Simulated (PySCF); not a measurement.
Gas-phase reaction: 2 (CH₃)₃SiF + 3 F₂ ⇌ 2 SiH₃F + 6 CH₂F

Energies from PySCF (xtb for GFN2), thermal terms from the rigid-rotor harmonic-oscillator model, ideal gas at 1 bar. † marks an energy on the PBE0/def2-TZVP geometry and frequencies; other levels use their own. MP2 freezes the core. 6-31G* has spherical d functions here. Open shells (unrestricted): CH₂F (multiplicity 2); the rest are closed-shell singlets. GFN2 has no spin-polarisation term. B3LYP is the form with VWN-RPA correlation. CH₂F: computed as isolated molecules; such fragments, hydroxides, amides, oligomers or adducts are transient or little studied in the gas. MP2 isn't extrapolated to the basis-set limit; its ΔH°(298 K) is 181.3 kJ in def2-SVP and 219.3 kJ in def2-TZVPP. The harmonic model lacks anharmonicity and excited electronic states, which grow with temperature; levels with a mode under 35 cm⁻¹ are left out. Internal rotation in (CH₃)₃SiF is treated as a harmonic vibration of one conformer, which makes the entropy rough.

| level | ΔE electronic, kJ | ΔH°(298 K), kJ | ΔS°(298 K), J/K | ΔG°(1200 K), kJ |
|---|---|---|---|---|
| B3LYP/def2-TZVP† | 173 | 101 | 582 | -577 |
| BLYP/def2-TZVP† | 197 | 125 | 582 | -553 |
| GFN2-xTB | 323 | 232 | 565 | -440 |
| HF/6-31G* | -200 | -269 | 579 | -939 |
| HF/def2-TZVP† | -296 | -368 | 582 | -1046 |
| M06-2X/def2-TZVP† | 231 | 159 | 582 | -519 |
| MP2/def2-SVP† | 253 | 181 | 582 | -497 |
| PBE/def2-SVP | 309 | 239 | 580 | -433 |
| r2SCAN/def2-TZVP† | 218 | 145 | 582 | -532 |
| ωB97M-V/def2-TZVP† | 303 | 231 | 582 | -447 |
| ωB97X-V/def2-TZVP† | 280 | 208 | 582 | -470 |
ΔH° is lowest at HF/def2-TZVP† and highest at PBE/def2-SVP. No reference value is set beside these.
